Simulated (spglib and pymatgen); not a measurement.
Total pair distribution g(r) of the ideal crystal, all pairs weighted alike, broadened by a Gaussian of σ = 0.08 Å:

```tsv
r (Å)	g(r)
2.2	0.00
2.3	0.01
2.4	0.35
2.5	2.23
2.6	2.97
2.7	0.83
2.8	0.05
2.9	0.00
3.0	0.00
3.1	0.01
3.2	0.27
3.3	2.27
3.4	4.34
3.5	2.04
3.6	0.27
3.7	0.25
3.8	1.24
3.9	2.46
4.0	2.71
4.1	2.34
4.2	1.00
4.3	0.76
4.4	1.08
4.5	0.36
4.6	0.03
4.7	0.00
4.8	0.00
4.9	0.00
5.0	0.02
5.1	0.39
5.2	1.43
5.3	1.10
5.4	0.49
5.5	1.24
5.6	1.50
5.7	1.58
5.8	1.27
5.9	1.34
6.0	1.33
```

To which candidate does the pair distribution belong?
A. TlS, I4/mcm (No. 140), a = b = 7.8636 Å, c = 6.9123 Å, α = β = γ = 90.00°
B. Tl2S5, P2₁2₁2₁ (No. 19), a = 6.6593 Å, b = 6.7971 Å, c = 16.8149 Å, α = β = γ = 90.00°
C. YbTl, Pm-3m (No. 221), a = b = c = 3.8599 Å, α = β = γ = 90.00°
D. Tl2S, R3, hexagonal axes (No. 146), a = b = 12.6154 Å, c = 19.1093 Å, α = β = 90.00°, γ = 120.00°

A, TlS, I4/mcm (No. 140), a = b = 7.8636 Å, c = 6.9123 Å, α = β = γ = 90.00°

Other candidates: YbTl, DFT-relaxed, Materials Project mp-11576; Tl2S5, DFT-relaxed, Materials Project mp-30520; Tl2S, DFT-relaxed, Materials Project mp-556516.

Structure: Materials Project mp-322, relaxed with DFT. Worked out with spglib and pymatgen to 0.01 Å.
